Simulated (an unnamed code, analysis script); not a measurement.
# SrMn2P2: E(M) from dE/dM

For SrMn2P2, rebuild E(M) from the holding fields alone, and find where a free run should settle.

Main program and level: unnamed code; PBE, PAW set soft_2.

### 1. The structure

It takes space group P-3m1 (No. 164, trigonal). Conventional cell: a = 3.852 Å, b = 3.852 Å, c = 7.126 Å, α = 90.00°, β = 90.00°, γ = 120.00°. Sr has 6 P at 3.06 Å nearest. Nearest to Mn lie 4 P at 2.27 to 2.32 Å. Nearest to P lie 4 Mn at 2.27 to 2.32 Å and 3 Sr at 3.06 Å. Farther neighbours are not listed.

The cell comes from the Materials Project, a database of computed structures, and the real compound, where it exists, may take another one.

The cell of this run holds 5 atoms, 2 of them with a starting moment; values «a cell» refer to the cell of the run in question.

### 2. One of the runs

File input.yaml:

```yaml
crystal:
  lattice:
    - [3.8517263772, 0.0, 0.0]
    - [-1.9258631886, 3.3356928911, 0.0]
    - [0.0, 0.0, 7.125747]
  atoms:
    - { symbol: Sr, position: [0.0, 0.0, 0.0] }
    - { symbol: Mn, position: [0.66666667, 0.33333333, 0.387774], spin: 0.301 }
    - { symbol: Mn, position: [0.33333333, 0.66666667, 0.612226], spin: 0.301 }
    - { symbol: P, position: [0.66666667, 0.33333333, 0.705941] }
    - { symbol: P, position: [0.33333333, 0.66666667, 0.294059] }
magnetization:
  spin_polarized: true
  initial_magnetization: 0.602
  spin_locking: { lock_magnetization: hard }
kpoints:
  mp_grid: { grid: [12, 12, 6] }
hamiltonian:
  xc: pbe
scf:
  occupations: { method: fermi_dirac, width: 0.05 }
  max_iter: 120
  convergence: { dr2_threshold: 1.0e-08 }
basis:
  ecutwfc: 420.0
```

Run with:

```bash
dft run input.yaml --threads 1 --pin off --max-ram 2560MiB --backend cpu --events-out ev --progress --plain --runs-dir out
```

Numbers of over 12 decimals in the logs are rounded to 6 here.

The program printed:

```text
Engine: dft, aarch64-unknown-linux-gnu
Pseudopotentials: kind: paw
Pseudopotential: Sr, paw, valence charge 10, recommended cutoff 420 eV (normal), Sr.paw
Pseudopotential: Mn, paw, valence charge 15, recommended cutoff 420 eV (normal), Mn.paw
Pseudopotential: P, paw, valence charge 5, recommended cutoff 420 eV (normal), P.paw
Functional definition: PBE
  parameter kappa = 0.804
[...]
k-point 0 ↑: bands = [... 21 lower, 9.2771, 10.5064, 11.3781, 11.3781, 12.4235, 12.6682, 12.6682, 13.7300, ... 2 higher]
  k-point 1 ↑: bands = [... 21 lower, 9.2949, 10.4400, 11.3522, 11.3522, 12.1957, 12.6657, 12.6657, 14.1191, ... 2 higher]
  k-point 2 ↑: bands = [... 21 lower, 9.3315, 10.2964, 11.2999, 11.2999, 11.9258, 12.6654, 12.6654, 13.9010, ... 2 higher]
  k-point 99 ↓: bands = [... 21 lower, 9.1475, 9.8222, 9.8570, 10.2010, 11.1215, 11.8073, 11.9112, 12.7791, ... 2 higher]
[key lines of the parts left out:]
SCF converged after 2 iterations
Magnetization: 0.6020 μB (25.3010 up, 24.6990 down)
Free energy (F): -12856.560829 eV
Fermi energy:    11.066436 (↑ 11.150758, ↓ 10.982114) eV
```

Elapsed: 6.7 min, on 1 thread of Arm Neoverse V2, shared host; peak memory 1.5 GiB.

### 3. The table

The runs differ in the fixed total moment M alone. Energies count from a run without spin. The field is B = (E_F↑ − E_F↓)/2μB.

| M (μB a cell) | E (meV a cell) | B (T) |
| --- | --- | --- |
| 0.602 | -565.86 | 1457 |
| 1.204 | -481.82 | 3048 |
| 1.805 | -366.47 | 3181 |
| 2.407 | -285.69 | -3177 |
| 3.009 | -388.32 | -2546 |
| 3.611 | ? | -1337 |
| 4.213 | -478.61 | 121 |
| 4.814 | -444.61 | 1899 |
| 5.416 | -349.63 | 3512 |

Wanted: E at M = 3.611 μB.

### 4. The relation

Moving δN electrons from the down to the up channel costs (E_F↑ − E_F↓) δN and raises M by 2 μB δN, so dE/dM = (E_F↑ − E_F↓)/2μB = B, and one tesla is 0.05788 meV per μB. Between neighbours the trapezoid rule gives ΔE ≈ ½ (B₁ + B₂) ΔM × 0.05788:

| from M | to M | ΔE by the rule (meV) | ΔE of the runs (meV) |
| --- | --- | --- | --- |
| 0.602 | 1.204 | 78.49 | 84.04 |
| 1.204 | 1.805 | 108.34 | 115.35 |
| 1.805 | 2.407 | 0.06 | 80.77 |
| 2.407 | 3.009 | -99.73 | -102.63 |
| 3.009 | 3.611 | -67.65 | ? |
| 3.611 | 4.213 | -21.17 | ? |
| 4.213 | 4.814 | 35.14 | 33.99 |
| 4.814 | 5.416 | 94.27 | 94.98 |

So E(3.611) ≈ -388.32 + ½ × (-2546 + -1337) × 0.602 × 0.05788 = -456.0 meV.

### 5. Where the field vanishes

B changes sign from negative to positive between 3.611 and 4.213 μB, a minimum of E. Linear interpolation puts B = 0 at M = 3.611 + 1337 × 0.602 / 1458 = 4.16 μB.

### 6. Outcome

- predicted energy: -456 meV
- computed energy: -457 meV
- moment at B = 0, by hand and by a free run: 4.16 and 4.17 μB

In words: The rule predicts -456.0 meV, and the run gave -456.9 meV; the trapezoid rule takes B as linear between the points. A free run settled at 4.17 μB, against 4.16 μB by hand. From M = 0, with E = 0 and B = 0, the rule would give 25 meV at the first row against -566, so these runs don't join the state without spin smoothly. Among the visible rows the rule misses from 1.805 to 2.407 μB: there B bends sharply or the runs change branch. Only parallel starts were used; spin–orbit coupling and spin fluctuations are left out. Energies are free energies at a smearing of 0.05 eV, and with partly filled levels differences shift, at times strongly, as the smearing goes to zero.

[Logs and program files are shortened in this print: banners, set-up blocks, solver, clock and traceback lines can be left out without a mark of their own.]

[Logs are printed without paths, hosts, clocks, repeated set-up lines and the standing remarks that a program may print on its own settings, such as how far it seeks lower states.]

[Hosts, paths, dates, database ids (printed as entryN), source tags and the programs' standing remarks are cut or masked in the printed files.]
